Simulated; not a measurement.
DFT, PBE, plane waves, the program's default PAW files: FeGe, atoms displaced (from the phase in space group 198, mp-21255) (Fe4Ge4), 8 atoms, spin-polarised from a ferromagnetic start (4 μB on Fe). Basis and mesh were picked for this test and aren't claimed converged.

```yaml
cell: 4.72, 4.72, 4.72 Å; 90, 90, 90°
distance_to_the_nearest_atom: 2.33 to 2.40 Å
task: single point
k mesh: 4×4×4
hamiltonian.xc: pbe
kind_of_files: paw
scf.occupations.method: fermi_dirac
scf.occupations.width: 0.05 eV
output.forces: true
magnetization.spin_polarized: true
binding of workers (--pin): off
k-point pools (--kpoint-pools): 1
memory maximum (--max-ram): 8GiB
accuracy: medium (default)
basis.precision: auto (default)
basis.xc_grid: 2 (default)
scf.eigensolver.kind: auto (default)
scf.convergence.dr2_threshold: 1e-07 (default)
scf.lower_state_search: light (default)
k-points after symmetry (for each spin): 36
bands_at_the_start: 82
electrons: 120
plane waves at Γ: 2103
cutoff (eV): 420
FFT grid: 32×32×32
symmetry_operations: 1
```

One run each.

All on 4 threads. Base settings, kept where nothing else is said: scf.mixing.algorithm = auto (default), scf.mixing.preconditioner = auto (default), scf.algorithm = auto (default) (scf.mixing.beta, scf.mixing.ndim, scf.mixing.q_tf, scf.mixing.beta_mag not set). The settings tried:
- scf.mixing.algorithm = anderson, scf.mixing.ndim = 16
- scf.mixing.preconditioner = ldos
- scf.mixing.preconditioner = resta
- scf.mixing.preconditioner = kerker_dos
- scf.mixing.algorithm = broyden, scf.mixing.beta = 1
- scf.mixing.preconditioner = local_kerker
- scf.mixing.algorithm = broyden
- scf.mixing.preconditioner = none
- scf.mixing.algorithm = broyden, scf.mixing.beta = 0.3
- scf.mixing.algorithm = anderson, scf.mixing.ndim = 4
- scf.mixing.algorithm = broyden, scf.mixing.preconditioner = none
- scf.mixing.ndim = 16
- scf.mixing.algorithm = msr1
- scf.mixing.algorithm = broyden, scf.mixing.beta = 0.1
- scf.mixing.algorithm = broyden, scf.mixing.beta_mag = 0.3
- scf.mixing.algorithm = broyden, scf.mixing.preconditioner = kerker, scf.mixing.q_tf = 1.5 1/Å
- scf.mixing.ndim = 4
- the base settings
- scf.mixing.algorithm = broyden, scf.mixing.preconditioner = kerker
- scf.mixing.algorithm = broyden, scf.mixing.beta_mag = 2
- scf.algorithm = direct_min
- scf.mixing.algorithm = anderson
- scf.mixing.algorithm = broyden, scf.mixing.preconditioner = kerker, scf.mixing.q_tf = 0.5 1/Å
- scf.mixing.algorithm = broyden, scf.mixing.beta = 0.7
- scf.mixing.preconditioner = kerker
- scf.mixing.algorithm = anderson, scf.mixing.ndim = 1

Task: Predict which of these converge in the fewest SCF iterations (all cycles of the run, searches included).

Result: Fewest SCF iterations (all cycles of the run, searches included), with those close behind: scf.algorithm = direct_min (12); scf.mixing.preconditioner = ldos (14). Most among those that reach the base run's result: scf.mixing.algorithm = anderson, scf.mixing.ndim = 1 (45). All converged.

| setting | SCF iterations (all cycles of the run, searches included) | applications of H to a band | end |
|---|---|---|---|
| scf.algorithm = direct_min | 12 | 1063196 | converged |
| scf.mixing.preconditioner = ldos | 14 | 162064 | converged |
| scf.mixing.preconditioner = local_kerker | 16 | 188109 | converged |
| scf.mixing.algorithm = broyden, scf.mixing.preconditioner = kerker, scf.mixing.q_tf = 1.5 1/Å | 16 | 180987 | converged |
| the base settings | 19 | 210293 | converged |
| scf.mixing.algorithm = msr1 | 19 | 210293 | converged |
| scf.mixing.preconditioner = kerker | 19 | 210293 | converged |
| scf.mixing.preconditioner = kerker_dos | 19 | 209031 | converged |
| scf.mixing.ndim = 16 | 19 | 210239 | converged |
| scf.mixing.algorithm = broyden, scf.mixing.beta_mag = 0.3 | 19 | 182263 | converged |
| scf.mixing.preconditioner = none | 20 | 213572 | converged |
| scf.mixing.preconditioner = resta | 20 | 213572 | converged |
| scf.mixing.algorithm = broyden, scf.mixing.preconditioner = none | 20 | 219200 | converged |
| scf.mixing.algorithm = broyden, scf.mixing.beta = 0.7 | 20 | 223116 | converged |
| scf.mixing.ndim = 4 | 20 | 221418 | converged |
| scf.mixing.algorithm = broyden, scf.mixing.preconditioner = kerker, scf.mixing.q_tf = 0.5 1/Å | 20 | 224743 | converged |
| scf.mixing.algorithm = broyden | 22 | 232515 | converged |
| scf.mixing.algorithm = anderson | 22 | 231495 | converged |
| scf.mixing.algorithm = broyden, scf.mixing.preconditioner = kerker | 22 | 232515 | converged |
| scf.mixing.algorithm = broyden, scf.mixing.beta = 0.3 | 22 | 232515 | converged |
| scf.mixing.algorithm = broyden, scf.mixing.beta = 1 | 22 | 245847 | converged |
| scf.mixing.algorithm = anderson, scf.mixing.ndim = 4 | 22 | 228189 | converged |
| scf.mixing.algorithm = anderson, scf.mixing.ndim = 16 | 22 | 233015 | converged |
| scf.mixing.algorithm = broyden, scf.mixing.beta_mag = 2 | 26 | 289738 | converged |
| scf.mixing.algorithm = broyden, scf.mixing.beta = 0.1 | 33 | 338628 | converged |
| scf.mixing.algorithm = anderson, scf.mixing.ndim = 1 | 45 | 303509 | converged |

An iteration's cost differs between solvers, so these counts don't give the time.

Keys are those of the program.
